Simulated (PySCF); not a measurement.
Gas-phase reaction: 2 CH₃CHF₂ + F₂ → 6 HF + C₄H₂

Method: PySCF energies plus ideal-gas RRHO corrections (1 bar). † marks an energy on the PBE0/def2-TZVP geometry and frequencies; other levels use their own. MP2 and CCSD(T) freeze the core. 6-31G* has spherical d functions here. All species are closed-shell singlets. B3LYP is the form with VWN-RPA correlation. MP2 isn't extrapolated to the basis-set limit; its ΔH°(298 K) is -96.0 kJ in def2-SVP and -218.2 kJ in def2-TZVPP. CCSD(T) isn't extrapolated to the basis-set limit; its ΔH°(298 K) is -38.2 kJ in def2-SVP and -150.3 kJ in def2-TZVPP. The harmonic model lacks anharmonicity and excited electronic states, which grow with temperature; levels with a mode under 35 cm⁻¹ are left out. Internal rotation in CH₃CHF₂ is treated as a harmonic vibration of one conformer, which makes the entropy rough.

```
level                ΔE electronic, kJ  ΔH°(298 K), kJ  ΔS°(298 K), J/K  ΔG°(2000 K), kJ
-------------------  -----------------  --------------  ---------------  ---------------
B3LYP/6-31G*                       276             220              523             -879
CCSD(T)/def2-TZVPP†               -103            -150              524            -1249
MP2/def2-SVP†                      -49             -96              524            -1195
PBE0/def2-QZVP†                    -41             -88              524            -1187
ωB97M-V/def2-TZVP†                 -11             -58              524            -1157
ωB97X-V/def2-TZVP†                  42              -6              524            -1104
```
ΔH° is lowest at CCSD(T)/def2-TZVPP† and highest at B3LYP/6-31G*. No reference value is set beside these.
